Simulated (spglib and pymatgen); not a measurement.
Space group Fm-3m (No. 225); a = 8.3950 Å, b = 8.3950 Å, c = 8.3950 Å, α = 90.00°, β = 90.00°, γ = 90.00°

```tsv
atom	site	symmetry	x	y	z
Ba	8c	-43m	0.2500	0.2500	0.2500
In	4b	m-3m	0.5000	0.5000	0.5000
Sb	4a	m-3m	0.0000	0.0000	0.0000
O	24e	4m.m	0.0000	0.0000	0.2401
```

Generate every atomic position in the conventional cell.

40 atoms, in fractional coordinates:

```
atom       x       y       z
----  ------  ------  ------
Ba    0.2500  0.2500  0.2500
Ba    0.2500  0.2500  0.7500
Ba    0.2500  0.7500  0.2500
Ba    0.2500  0.7500  0.7500
Ba    0.7500  0.2500  0.2500
Ba    0.7500  0.2500  0.7500
Ba    0.7500  0.7500  0.2500
Ba    0.7500  0.7500  0.7500
In    0.0000  0.0000  0.5000
In    0.0000  0.5000  0.0000
In    0.5000  0.0000  0.0000
In    0.5000  0.5000  0.5000
Sb    0.0000  0.0000  0.0000
Sb    0.0000  0.5000  0.5000
Sb    0.5000  0.0000  0.5000
Sb    0.5000  0.5000  0.0000
O     0.0000  0.0000  0.2401
O     0.0000  0.0000  0.7599
O     0.0000  0.2401  0.0000
O     0.0000  0.2599  0.5000
O     0.0000  0.5000  0.2599
O     0.0000  0.5000  0.7401
O     0.0000  0.7401  0.5000
O     0.0000  0.7599  0.0000
O     0.2401  0.0000  0.0000
O     0.2401  0.5000  0.5000
O     0.2599  0.0000  0.5000
O     0.2599  0.5000  0.0000
O     0.5000  0.0000  0.2599
O     0.5000  0.0000  0.7401
O     0.5000  0.2401  0.5000
O     0.5000  0.2599  0.0000
O     0.5000  0.5000  0.2401
O     0.5000  0.5000  0.7599
O     0.5000  0.7401  0.0000
O     0.5000  0.7599  0.5000
O     0.7401  0.0000  0.5000
O     0.7401  0.5000  0.0000
O     0.7599  0.0000  0.0000
O     0.7599  0.5000  0.5000
```

Coordinates from mp-1206536 of the Materials Project (computed, not measured). (spglib and pymatgen; tolerance 0.01 Å.)
